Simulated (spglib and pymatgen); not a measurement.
Simulated powder pattern, Cu Kα, λ = 1.54184 Å (kinematic, ideal powder, no thermal factors, no anomalous dispersion; the 14 strongest lines at most, above 1 %, up to 2θ = 90°):

| 2θ (°) | I/Imax (%) |
|---|---|
| 24.57 | 25 |
| 25.93 | 8.5 |
| 35.02 | 49 |
| 36.02 | 100 |
| 44.08 | 14 |
| 50.36 | 21 |
| 53.31 | 8.6 |
| 63.46 | 37 |
| 65.39 | 16 |
| 73.99 | 6.3 |
| 76.39 | 11 |
| 84.56 | 7.8 |
| 85.14 | 8.2 |
| 89.79 | 7.4 |

Question: Which structure gives this pattern?
(A) Dy3PbC, Pm-3m (No. 221), a = b = c = 4.8930 Å, α = β = γ = 90.00°
(B) Dy2AlCo2, Immm (No. 71), a = 4.0099 Å, b = 5.4126 Å, c = 8.3035 Å, α = β = γ = 90.00°
(C) Dy2GaCo2, Immm (No. 71), a = 4.0952 Å, b = 5.3284 Å, c = 8.2913 Å, α = β = γ = 90.00°
(D) DyCoC, P4₂/mmc (No. 131), a = b = 3.6238 Å, c = 6.8732 Å, α = β = γ = 90.00°

Answer: D, DyCoC, P4₂/mmc (No. 131), a = b = 3.6238 Å, c = 6.8732 Å, α = β = γ = 90.00°

Other candidates: Dy2GaCo2, DFT-relaxed, Materials Project mp-1206476; Dy3PbC, DFT-relaxed, Materials Project mp-19818; Dy2AlCo2, DFT-relaxed, Materials Project mp-13431.

Structure: Materials Project mp-20350, relaxed with DFT. (spglib and pymatgen; tolerance 0.01 Å.)
